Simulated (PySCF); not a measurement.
Gas-phase reaction: Ge2H6 + C4H6 (butadiene) + 4 CH3 ⇌ 2 Ge(CH3)4

Energies from PySCF, thermal terms from the rigid-rotor harmonic-oscillator model, ideal gas at 1 bar. † marks an energy on the PBE0/def2-TZVP geometry and frequencies; other levels use their own. MP2 freezes the core. 6-31G* has spherical d functions here. Open shells (unrestricted): CH3 (multiplicity 2); the rest are closed-shell singlets. B3LYP is the form with VWN-RPA correlation. Ge: all electrons, no relativistic terms. MP2 isn't extrapolated to the basis-set limit; its ΔH°(298 K) is -1064.0 kJ in def2-SVP and -1146.4 kJ in def2-TZVPP. The harmonic model lacks anharmonicity and excited electronic states, which grow with temperature; levels with a mode under 35 cm⁻¹ are left out. Internal rotation in Ge2H6, C4H6 (butadiene), Ge(CH3)4 is treated as a harmonic vibration of one conformer, which makes the entropy rough.

```csv
level,"ΔE electronic, kJ","ΔH°(298 K), kJ","ΔS°(298 K), J/K","ΔG°(1400 K), kJ"
B3LYP/6-31G*,-1073,-974,-600,-142
BLYP/def2-TZVP†,-1006,-913,-599,-87
HF/6-31G*,-828,-722,-622,146
HF/def2-TZVP†,-812,-720,-599,107
M06-2X/def2-TZVP†,-1207,-1115,-599,-289
MP2/def2-SVP†,-1157,-1064,-599,-238
MP2/def2-TZVPP†,-1239,-1146,-599,-320
PBE/def2-SVP,-1137,-1046,-600,-221
PBE/def2-TZVP†,-1125,-1032,-599,-206
PBE0/def2-TZVP,-1137,-1044,-599,-218
LDA/def2-TZVP†,-1340,-1247,-599,-421
```
ΔH° is lowest at LDA/def2-TZVP† and highest at HF/def2-TZVP†. No reference value is set beside these.
